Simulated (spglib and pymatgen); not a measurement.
# Fe₂AsO₄F: one structure

```cif
data_As8F8Fe16O32
_chemical_formula_sum 'Fe16 As8 O32 F8'
_space_group_name_H-M_alt 'Cc'
_space_group_IT_number 9
_space_group_name_Hall 'C -2yc'
_cell_length_a 13.51767
_cell_length_b 6.71078
_cell_length_c 10.24179
_cell_angle_alpha 90.000
_cell_angle_beta 116.994
_cell_angle_gamma 90.000
loop_
_atom_site_label
_atom_site_type_symbol
_atom_site_symmetry_multiplicity
_atom_site_Wyckoff_symbol
_atom_site_fract_x
_atom_site_fract_y
_atom_site_fract_z
_atom_site_occupancy
Fe1 Fe 4 a 0.44120 0.23420 0.48310 1
Fe2 Fe 4 a 0.05850 0.71810 0.01340 1
Fe3 Fe 4 a 0.34920 0.39290 0.13410 1
Fe4 Fe 4 a 0.16110 0.10810 0.87150 1
As1 As 4 a 0.32560 0.09930 0.69330 1
As2 As 4 a 0.17400 0.39840 0.30630 1
O1 O 4 a 0.42580 0.04110 0.86600 1
O2 O 4 a 0.07090 0.45490 0.13340 1
O3 O 4 a 0.20290 0.15860 0.69840 1
O4 O 4 a 0.29420 0.33900 0.29660 1
O5 O 4 a 0.30620 0.09320 0.07150 1
O6 O 4 a 0.19530 0.58800 0.42980 1
O7 O 4 a 0.37090 0.70250 0.12710 1
O8 O 4 a 0.13030 0.19890 0.37460 1
F1 F 4 a 0.00120 0.15420 0.83360 1
F2 F 4 a 0.46680 0.43190 0.04350 1
```

### Question
Compute the powder pattern for Mo Kα radiation (λ = 0.71073 Å).

### Answer
Simulated powder pattern, Mo Kα, λ = 0.71073 Å (kinematic, ideal powder, no thermal factors, no anomalous dispersion; the 30 strongest lines at most, above 1 %, up to 2θ = 45°):

| 2θ (°) | d (Å) | I/Imax (%) | hkl |
|---|---|---|---|
| 11.73 | 3.477 | 48 | (-3 1 2) |
| 12.39 | 3.293 | 72 | (-4 0 2) |
| 12.96 | 3.149 | 100 | (021) |
| 13.45 | 3.034 | 91 | (202) |
| 13.68 | 2.983 | 11 | (-1 1 3) |
| 13.93 | 2.931 | 11 | (220) |
| 14.02 | 2.911 | 43 | (-3 1 3) |
| 14.20 | 2.875 | 23 | (311) |
| 14.80 | 2.759 | 9.5 | (-2 2 2) |
| 15.11 | 2.703 | 14 | (022) |
| 15.55 | 2.627 | 37 | (221) |
| 16.01 | 2.551 | 20 | (-2 0 4) |
| 17.21 | 2.375 | 10 | (-3 1 4) |
| 17.74 | 2.305 | 13 | (-1 1 4) |
| 18.66 | 2.192 | 23 | (-4 2 3) |
| 20.39 | 2.008 | 9.7 | (600) |
| 20.43 | 2.004 | 13 | (-3 3 1) |
| 21.44 | 1.910 | 14 | (223) |
| 22.43 | 1.828 | 16 | (-6 2 1) |
| 23.22 | 1.765 | 17 | (-7 1 4) |
| 24.50 | 1.675 | 9.4 | (-5 3 3) |
| 24.99 | 1.643 | 11 | (115) |
| 25.00 | 1.642 | 21 | (-7 1 5) |
| 25.40 | 1.616 | 9.9 | (240) |
| 25.93 | 1.584 | 9.7 | (621) |
| 26.18 | 1.569 | 13 | (423) |
| 28.07 | 1.466 | 15 | (-1 3 5)+(-9 1 3) |
| 28.07 | 1.465 | 15 | (-5 3 5) |
| 28.27 | 1.455 | 11 | (-7 3 3) |
| 32.05 | 1.287 | 10 | (640) |

Coordinates from mp-1224755 of the Materials Project (computed, not measured). (spglib and pymatgen; tolerance 0.01 Å.)
